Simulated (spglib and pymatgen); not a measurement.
```cif
data_Ce2Co16Mn8
_chemical_formula_sum 'Ce2 Mn8 Co16'
_space_group_name_H-M_alt 'I4/mmm'
_space_group_IT_number 139
_space_group_name_Hall '-I 4 2'
_cell_length_a 8.38696
_cell_length_b 8.38696
_cell_length_c 4.55772
_cell_angle_alpha 90.000
_cell_angle_beta 90.000
_cell_angle_gamma 90.000
loop_
_atom_site_label
_atom_site_type_symbol
_atom_site_symmetry_multiplicity
_atom_site_Wyckoff_symbol
_atom_site_fract_x
_atom_site_fract_y
_atom_site_fract_z
_atom_site_occupancy
Ce1 Ce 2 a 0.00000 0.00000 0.00000 1
Mn1 Mn 8 f 0.25000 0.25000 0.25000 1
Co1 Co 8 i 0.00000 0.35752 0.00000 1
Co2 Co 8 j 0.00000 0.22792 0.50000 1
```

Q: What layers does a cut along (001) meet, and what is the surface unit cell?

A: Surface mesh 8.387 Å × 8.387 Å, angle 90.0°, area 70.34 Å². The stacking repeats (up to a lateral shift) every 2.279 Å. Layers (atoms within 0.1 Å grouped), per mesh:

```tsv
layer	height (Å)	atoms	gap to next (Å)
1	0.00	Mn4	1.14
2	1.14	Ce Co8	1.14
```

Coordinates from mp-1104214 of the Materials Project (computed, not measured). Worked out with spglib and pymatgen to 0.01 Å.
